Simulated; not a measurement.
# B2O3 (P3_121): excitons and absorption by GW and BSE

Wanted: the optical gap of B2O3 (P3_121), as against its quasiparticle gap.

Method: G0W0 and the Bethe-Salpeter equation on LDA, plane waves, PAW.

## Step 1: The starting structure

The structure is trigonal, space group P3_121 (No. 152). Conventional cell: a = 4.336 Å, b = 4.336 Å, c = 8.340 Å, α = 90.00°, β = 90.00°, γ = 120.00°. Nearest to B lie 3 O at 1.36 to 1.38 Å. O has 2 B at 1.37 to 1.38 Å nearest. O has 2 B at 1.36 Å nearest. Farther neighbours and most contacts between anions are not listed.

The cell and positions come from the Crystallography Open Database and are kept as given unless a step says otherwise.

## Step 2: G0W0 for the gap opening

Now the one-shot GW correction: screening in the RPA, then the self-energy of the levels asked for. This step takes PAW set soft_1 files.

This step: G0W0 on LDA, plane waves, PAW; PAW set soft_1.

input.yaml

```yaml
crystal:
  lattice:
    - [4.3358, 0.0, 0.0]
    - [-2.1679, 3.7549129457, 0.0]
    - [0.0, 0.0, 8.3397]
  atoms:
    - { symbol: B, position: [0.3954, 0.2299, 0.2244] }
    - { symbol: B, position: [0.7701, 0.1655, 0.5577333333] }
    - { symbol: B, position: [0.8345, 0.6046, 0.8910666667] }
    - { symbol: B, position: [0.2299, 0.3954, 0.7756] }
    - { symbol: B, position: [0.1655, 0.7701, 0.4422666667] }
    - { symbol: B, position: [0.6046, 0.8345, 0.1089333333] }
    - { symbol: O, position: [0.6009, 0.1477, 0.1282] }
    - { symbol: O, position: [0.8523, 0.4532, 0.4615333333] }
    - { symbol: O, position: [0.5468, 0.3991, 0.7948666667] }
    - { symbol: O, position: [0.1477, 0.6009, 0.8718] }
    - { symbol: O, position: [0.4532, 0.8523, 0.5384666667] }
    - { symbol: O, position: [0.3991, 0.5468, 0.2051333333] }
    - { symbol: O, position: [0.1607, 0.0, 0.3333333333] }
    - { symbol: O, position: [0.0, 0.1607, 0.6666666667] }
    - { symbol: O, position: [0.8393, 0.8393, 0.0] }
kpoints:
  mp_grid: { grid: [6, 6, 2] }
hamiltonian:
  xc: lda
  pseudopotentials: { kind: paw, paw: { folder: soft_1 }, xc_functional: pbe }
scf:
  occupations: { method: fixed }
gw:
  n_empty_bands: 744
  ecut_chi: 180.0
  qp_bands: [v4, c4]
  qp_kpoints: band_edges
  screening: { model: contour_deformation }
```

Command:

```sh
$ dft run input.yaml --threads 3 --pin off --max-ram 92160MiB --backend cuda --events-out ev --progress --plain --runs-dir out --devices 1 --max-vram 13GiB
```

Numbers of over 12 decimals in the logs are rounded to 6 here.

Log:

```text
GPUs: using 1 of 1 available (devices: 1).
Engine: dft, x86_64-unknown-linux-gnu
Pseudopotentials: kind: paw
Pseudopotential: B, paw, valence charge 3, recommended cutoff 420 eV (normal), soft_1/B.paw
Pseudopotential: O, paw, valence charge 6, recommended cutoff 420 eV (normal), soft_1/O.paw
Functional definition: SPW92
  exchange = slater_x
  correlation = pw_c
device memory: the entry about to start is reckoned to put 2.5 GiB on a device that reports 48.5 GiB free (of which the cap on the GPU budget leaves the run 13.0 GiB)
GPU FFT provider: cuFFT
GPU libraries: cuBLAS 13.8.2, cuFFT 12.4.0, cuSOLVER 12.3.4
Crystal: 15 atoms, lattice volume = 135.775 Å³
Basis set: ecut = 420 eV, 2685 PW (Γ)
Bands: 51, of which v1, the nominal top of the filled ones, is band 36 counted from 1 (35 counted from 0)
Symmetry: 6 space group operations
Space group: P3121 (ITA 152), of the structure as read, at distance tolerance 5.1e-5 Å
k-points: 14 of 72 (time reversal used)
Non-local potential: B, projectors of the file, l = 0: 2, l = 1: 2, l = 2: 1
Non-local potential: O, projectors of the file, l = 0: 2, l = 1: 2, l = 2: 1
PAW form: soft (Blöchl's): semilocal exchange-correlation on the pseudo side does not see the compensation charge
PAW frozen core: B, regenerated for the run's functional, and the local potential with it (the file was generated under x = pbe(κ = 0.804, μ = 0.219515), c = pbe(β = 0.066725))
PAW frozen core: O, regenerated for the run's functional, and the local potential with it (the file was generated under x = pbe(κ = 0.804, μ = 0.219515), c = pbe(β = 0.066725))
[...]
k-point 13: bands = [... 32 lower, 1.9578, 1.9870, 2.2742, 2.2742, 9.3718, 10.3267, 10.3267, 11.4324, ... 11 higher]
--- G₀W₀: contour deformation, 6 samples at zero and on the imaginary axis and 2 off it, 72 q-points, 744 empty bands' worth ---
  eigenvalues of the whole cell's RPA ε∞ on this k-mesh (on a slab, of 1 + 4πα/V) = 2.7595, 2.8197, 2.8197; static W/v taken at q = 0 is 0.358232
  bands read: the sum over 780 bands ends inside a degenerate multiplet in 1 slot, whose members it reads at an even weight; the widest, k=0: bands 780 to 781 (counted from 1) at 1/2 each
  gw.qp_kpoints: band_edges: 14 of 14 stored k-points solved, in 1 pass; an edge of the gap read off the rows below is read off those points alone
    ik  band        ε_KS         Σx   Σc(E_QP)       V_xc       Z   E_QP_lin       E_QP  E_QP is
     0    33      1.9017   -26.8233     4.4003   -20.8595  0.7892     0.3125     0.3384  root
     0    34      1.9017   -26.8233     4.4003   -20.8595  0.7892     0.3125     0.3384  root
     0    35      1.9920   -26.4450     4.2451   -20.7359  0.7875     0.5047     0.5281  root
     0    36      2.0630   -25.8850     4.0066   -20.4699  0.7882     0.6341     0.6545  root
     0    37      8.7965    -8.7632    -4.2793   -14.6938  0.8288    10.4679    10.4478  root
     0    38      9.0088    -7.6068    -4.5002   -13.7686  0.8322    10.6914    10.6704  root
     0    39      9.0088    -7.6068    -4.5002   -13.7686  0.8322    10.6914    10.6704  root
     0    40      9.6839    -7.6514    -4.0113   -12.9217  0.8517    10.9529    10.9429  root
[...]
13    37      9.3718    -7.7294    -4.5472   -13.9666  0.8290    11.0848    11.0618  root
    13    38     10.3267    -8.0874    -4.8584   -14.7499  0.8193    12.1615    12.1308  root
    13    39     10.3267    -8.0874    -4.8584   -14.7499  0.8193    12.1615    12.1308  root
    13    40     11.4324    -9.0196    -4.8798   -15.7545  0.8113    13.3245    13.2875  root
[key lines of the parts left out:]
SCF converged after 9 iterations
Free energy (F): -5909.901060 eV
Fermi energy:    2.345244 eV
```

Run time: 87 s. Hardware: 1 × NVIDIA H100 80GB HBM3 (shared by 6 runs) with 3 threads of AMD EPYC 7R13 (Zen 3), shared host; peak memory 3 GiB.

Reading the cycles: dr2 is the Hartree energy of the density residual (eV), the measure of convergence; HF is the Harris–Foulkes estimate of the energy, which meets the free energy F at convergence.

Numbers from this step:

* bands summed: 780
* RPA ε∞ on this mesh (eigenvalues): 2.760, 2.820, 2.820
* plane waves in the screening matrix: 739
* q-points in the mesh: 72
* G0W0 gap on the mesh: 9.432 eV
* k of the valence top: 0.1667, 0.3333, -0.5
* k of the conduction bottom: 0, 0, -0.5
* starting gap on the mesh: 6.330 eV
* Z at the valence top: 0.7892
* Z at the conduction bottom: 0.8329
* least direct G0W0 gap on the computed points: 9.694 eV

The gap on the mesh goes from 6.33 eV to 9.43 eV, a correction of +3.10 eV. Between the two edge states, bare exchange in place of the xc potential would open the gap by 11.79 eV, and correlation takes back 8.68 eV.

The least gap on the mesh changes by +3.102 eV and the levels at the start's least direct gap part by 3.144 eV; the latter is taken as a rigid shift (scissors) of the empty bands in the next step.

## Step 3: The Bethe-Salpeter equation

Light makes an electron and a hole together. The Bethe-Salpeter equation adds their screened attraction and their exchange, in a window of bands around the gap. The screening is rebuilt for this mesh, statically, with 220 empty bands and 150 eV, which need not match the G0W0 run that gave the shift.

This step: Bethe-Salpeter equation with static RPA screening on LDA, plane waves, PAW; PAW set soft_1.

Edit input.yaml of step 2 so:

```diff
@@ -29,6 +29,14 @@
 gw:
-  n_empty_bands: 744
-  ecut_chi: 180.0
-  qp_bands: [v4, c4]
-  qp_kpoints: band_edges
-  screening: { model: contour_deformation }
+  n_empty_bands: 220
+  ecut_chi: 150
+  qp_bands: [v1, c1]
+  qp_kpoints: []
+  bse:
+    transition_bands: [v13, c9]
+    qp_source: scissors
+    spin: both
+    broadening: 0.15
+    e_max: 16
+    de: 0.1
+    n_excitons: 12
+    scissors: 3.144
```

Log:

```text
GPUs: using 1 of 1 available (devices: 1).
[...]
GPU FFT provider: cuFFT
GPU libraries: cuBLAS 13.8.2, cuFFT 12.4.0, cuSOLVER 12.3.4
Crystal: 15 atoms, lattice volume = 135.775 Å³
Basis set: ecut = 420 eV, 2685 PW (Γ)
Bands: 51, of which v1, the nominal top of the filled ones, is band 36 counted from 1 (35 counted from 0)
[... 1 set-up line left out ...]
[...]
k-points: 14 of 72 (time reversal used)
[...]
GPU buffer pool allocated for 54000 grid points (all kernels)
[...]
SCF iter   1: F=—  HF=-5915.665306 eV  |F-HF|=—  |Δ(HF+E_count)|=         —  Δρ=1.29e-1  dr2=1.81e1  ethr=3.10e-3  ⟨swp⟩=4.9  Hψ=2492  notcnv=0  defer=177
[...]
SCF iter   9: F=-5909.901060 eV  HF=-5909.901060 eV  |F-HF|=1.95e-10  |Δ(HF+E_count)|=   4.06e-8  Δρ=1.14e-6  dr2=1.51e-9  ethr=1.39e-10  ⟨swp⟩=14.6  Hψ=3551  notcnv=0
SCF 1 converged in 9 iterations: F = -5909.901060 eV  dr2 = 1.51e-9
[...]
NSCF: frozen V_eff on 14 k-points
[...]
G₀W₀ screening: q 1/14
[... further progress lines ...]
BSE kernel: spin channel 1/2
BSE solve: spin channel 1/2
BSE kernel: spin channel 2/2
BSE solve: spin channel 2/2
SCF converged after 9 iterations
Free energy (F): -5909.901060 eV
[...]
Internal energy: -5909.901060 eV  (E = F + TS)
E sigma→0 (E₀):  -5909.901060 eV
Fermi energy:    2.345244 eV
[...]
--- Band table (eV; the first three rows and the last of 14) ---
  k-point 0: bands = [... 32 lower, 1.9017, 1.9017, 1.9920, 2.0630, 8.7965, 9.0088, 9.0088, 9.6839, ... 11 higher]
  k-point 1: bands = [... 32 lower, 1.8039, 1.8039, 2.1178, 2.1178, 8.6749, 8.6749, 9.4694, 10.6361, ... 11 higher]
  k-point 2: bands = [... 32 lower, 1.7817, 1.8724, 2.0739, 2.1600, 8.8696, 9.2018, 9.3463, 10.1598, ... 11 higher]
  k-point 13: bands = [... 32 lower, 1.9578, 1.9870, 2.2742, 2.2742, 9.3718, 10.3267, 10.3267, 11.4324, ... 11 higher]
--- G₀W₀: static screening alone, 72 q-points, 220 empty bands' worth ---
[...]
no quasiparticle row is asked (gw.qp_kpoints: []): no self-energy is formed
--- BSE, the full Hamiltonian: transition bands 24..45 (1-based), QP source scissors Δ = 3.1440 eV, η = 0.1500 eV ---
  direct gap over the transition bands E_g = 9.7011 eV
  independent-particle ε₂ (isotropic): the first peak in photon energy that reaches 0.5 of the largest value on the photon grid stands at 10.1000 eV
  singlet: D = 8424 transitions (at most N_k N_v N_c = 72·13·9), matrices of 189.24 MB by symmetry, their asymmetry as assembled 1.57e-13
    solver: dense (8424 poles)
    ε₂ (isotropic): the first peak in photon energy that reaches 0.5 of the largest value on the photon grid stands at 7.9000 eV
    lowest excitons Ω (binding E_g − Ω): Ω1 = 7.7991 eV (1.9020 eV) Ω2 = 7.8224 eV (1.8787 eV) Ω3 = 7.8224 eV (1.8787 eV)
  triplet (exchange-off; dark — its exciton energies are the physical product): D = 8424 transitions (at most N_k N_v N_c = 72·13·9), matrices of 189.24 MB by symmetry, their asymmetry as assembled 1.57e-13
    solver: dense (8424 poles)
[...]
```

Run time: 38 s. Hardware: 1 × NVIDIA H100 80GB HBM3 (shared by 6 runs) with 3 threads; peak memory 2.2 GiB; 72 s of CPU time.

bse_excitons_triplet.tsv:

```text
# bse excitons: channel = triplet (dark — its exciton energies are the physical product), n_excitons = 12 (ranked ascending in energy_ev)
# transition_bands = [24, 45] (1-based inclusive; [v13, c9]), kernel dimension D = 8424 (at most N_k N_v N_c = 72 x 13 x 9), memory of the matrices that symmetry leaves = 189237248 bytes
# qp_source = scissors, shift_ev = 3.144000
# broadening_ev = 0.150000
# hamiltonian = full (excitation and de-excitation coupled)
# exchange_cutoff = none
# solver = dense
# direct_gap_ev = 9.701099
# matrix_asymmetry = 1.570853e-13
# rank	energy_ev	weight_ang2	binding_ev
1	7.650529	1.082039e1	2.050570
2	7.650529	1.082039e1	2.050570
3	7.656440	0.000000e0	2.044660
4	7.667666	1.124259e1	2.033433
5	7.766679	2.640798e0	1.934420
6	7.766679	2.640798e0	1.934420
7	7.797586	0.000000e0	1.903513
8	7.975898	2.877772e-1	1.725202
9	7.975898	2.877772e-1	1.725202
10	8.009826	5.338600e0	1.691273
11	8.009826	5.338600e0	1.691273
12	8.211290	2.049960e0	1.489809
```

Numbers from this step:

```yaml
rpa_eps_infinity_on_this_mesh_eigenvalues: 2.762, 2.821, 2.821
lowest_singlet_exciton: 7.799 eV
binding_of_the_lowest_state_below_the_direct_gap: 1.902 eV
first_strong_exciton_over_a_fiftieth_of_the_strongest_listed: 7.822 eV
direct_gap_of_the_transition_levels: 9.701 eV
transitions_in_the_window: 8424
lowest_triplet_exciton: 7.651 eV
triplet_binding: 2.051 eV
```

The lowest singlet stands at 7.799 eV, 1.902 eV under the least direct gap on its mesh.

Singlet. Lines of the exciton spectrum (strongest = 100):

```csv
position (eV),lines merged,label,"weight, relative"
7.799,1,binding 1.902 eV,0.0
7.822,2,binding 1.879 eV,87
7.909,1,binding 1.792 eV,60
7.964,1,binding 1.737 eV,0.0
8.010,2,binding 1.692 eV,100
8.161,2,binding 1.540 eV,0.1
8.310,1,binding 1.391 eV,26
8.430,2,binding 1.271 eV,27
```

Labels count from the least direct gap. A state built on deeper or higher bands can be bound though it lies near or above that gap.

The ε₂ has structure finer than the step of the table below, so its rows give means over 1 eV, whole bins alone (the curve runs from 0 to 16 eV). Peaks (eV: height): BSE xx=yy 8.0: 7.23, 8.9: 2.83, 10.4: 2.45; BSE zz 7.9: 6.52, 10.6: 2.72; no interaction, no local fields xx=yy 10.1: 3.59; no interaction, no local fields zz 9.9: 2.50, 10.7: 2.44, 13.3: 2.76.

Lorentzian half-width 0.15 eV; transition window only. Limits: finite bands, cutoff and mesh; coarse k mesh. The ε₂ by photon energy; means over each step:

```csv
photon energy (eV),BSE xx=yy,BSE zz,"no interaction, no local fields xx=yy","no interaction, no local fields zz"
1,0.00341,0.00309,0.00168,0.00153
2,0.00742,0.00670,0.00353,0.00321
3,0.0129,0.0116,0.00576,0.00522
4,0.0218,0.0194,0.00870,0.00787
5,0.0394,0.0343,0.0130,0.0117
6,0.0875,0.0734,0.0199,0.0178
7,0.422,0.312,0.0328,0.0294
8,4.17,3.43,0.0643,0.0582
9,1.96,2.06,0.220,0.239
10,1.86,1.86,2.58,2.01
11,1.76,1.98,2.88,2.35
12,1.25,1.20,2.20,2.10
13,0.955,1.04,2.17,2.45
14,0.625,0.703,1.79,1.79
15,0.246,0.248,1.22,1.43
```

## Step 4: Outcome

```json
{"direct gap of the transition levels": "9.701 eV", "lowest singlet exciton": "7.799 eV", "binding of the lowest state below the direct gap": "1.902 eV", "first strong exciton (over a fiftieth of the strongest listed)": "7.822 eV", "lowest triplet exciton": "7.651 eV", "BSE settings": "6×6×2 mesh, bands v13 to c9, scissors 3.144 eV, screening to 150 eV, broadening 0.15 eV", "known limits": "not at the basis limit; coarse k mesh"}
```

**Reading.** The lowest singlet lies at 7.799 eV, 1.902 eV below the direct gap of 9.701 eV; it is dark (under 2 % of the strongest listed), and the first strong state is at 7.822 eV. The lowest triplet lies 149 meV below the lowest singlet, which need not be its partner. Averaged over the axes and within the window, the tallest peak of ε₂ lies at 10.1 eV without the electron-hole interaction and at 7.9 eV with it (not always the same feature), and its height goes from 3.1 to 6.9; the share of the area under ε₂ that lies below the direct gap goes from 5 % (broadening alone) to 52 %. One cell of this mesh carries a screened Coulomb term of about 0.68 eV (Madelung constant of a cube times e² over ε∞ and the supercell's size, a rough estimate for this lattice), and the binding is 2.8 times that, so the term does not set it; only a second mesh can show it settled. A rigid shift treats all transitions alike. In the G0W0 table the openings from the upper filled bands to the empty bands at the same k run from +2.67 to +3.41 eV (median +3.21), where the shift is +3.14 eV, so peaks stand off by such differences. Screening is static and electronic alone, with no phonons, and the spectrum holds only transitions inside the band window. The 6×6×2 mesh is coarse for this cell (its supercell is 17 Å along the shortest edge). The RPA ε∞ on it, from the LDA start, is 2.76 and 2.82; such meshes misread the long-range screening, most where the gap is narrow.

[Paths, hosts, dates, memory and timing lines, banners, echoed tables and standing remarks are left out of the program output.]

[Logs are printed without paths, hosts, clocks, repeated set-up lines and the standing remarks that a program may print on its own settings, such as how far it seeks lower states.]

[Runs of the session that timed out or met a known fault of the program may be left out.]

[Cells called generated may have been cut or substituted from an entry of the Crystallography Open Database or the Materials Project.]

[Hosts, paths, dates, database ids (printed as entryN), source tags and the programs' standing remarks are cut or masked in the printed files.]
